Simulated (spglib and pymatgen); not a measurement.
# Sm₂Be₂GeO₇: one structure

A powder of Sm2Be2GeO7 is tetragonal.

Simulated powder pattern, Ag Kα, λ = 0.560885 Å (kinematic, ideal powder, no thermal factors, no anomalous dispersion; the 18 strongest lines at most, above 1 %, up to 2θ = 30°):

```
2θ (°)  I/Imax (%)
------  ----------
6.57            30
8.91            44
9.51            46
10.76           46
11.57          100
13.17           13
13.46           29
16.27           47
17.58           14
18.10          9.8
18.29           19
18.79           16
18.88           32
19.27           29
22.02           18
23.97           18
26.62           15
26.96           11
```

**Question.** Assign Miller indices and find the cell.

**Answer.** Centring P, a = b = 7.566 Å, c = 4.891 Å, α = β = γ = 90.00°. Lines: 6.57° (001), 8.91° (111), 9.51° (210), 10.76° (201), 11.57° (211), 13.17° (002), 13.46° (310), 16.27° (212), 17.58° (410), 18.10° (330), 18.29° (401), 18.79° (411), 18.88° (312), 19.27° (331), 22.02° (213), 23.97° (521), 26.62° (522), 26.96° (333). The structure behind the pattern has space group P-42₁m (No. 113); the lines alone need not fix it.

Coordinates from mp-14416 of the Materials Project (computed, not measured). Worked out with spglib and pymatgen to 0.01 Å.
